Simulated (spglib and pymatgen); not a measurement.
Space group I4/mmm (No. 139); a = b = 8.885 Å, c = 5.104 Å, α = β = γ = 90.00°

| atom | site | symmetry | x | y | z |
|---|---|---|---|---|---|
| Gd | 2a | 4/mmm | 0.0000 | 0.0000 | 0.0000 |
| Al | 8i | m2m. | 0.0000 | 0.3398 | 0.0000 |
| Al | 8j | m2m. | 0.0000 | 0.2205 | 0.5000 |
| Fe | 8f | ..2/m | 0.2500 | 0.2500 | 0.2500 |

Problem. Decompose the zone-centre vibrations into irreducible representations and say which are IR or Raman active.

Solution. Point group 4/mmm, 13 atoms in the primitive cell, 39 modes. Γ = 2A1g + 2A2g + 2B1g + 2B2g + 2Eg + A1u + 5A2u + 2B1u + 3B2u + 8Eu. Acoustic: A2u + Eu. IR active: 4A2u + 7Eu. Raman active: 2A1g + 2B1g + 2B2g + 2Eg. Silent: 2A2g + A1u + 2B1u + 3B2u. (Labels as in phonopy's character tables, standard setting.)

Structure: Materials Project mp-1104719, relaxed with DFT. Worked out with spglib and pymatgen to 0.01 Å.
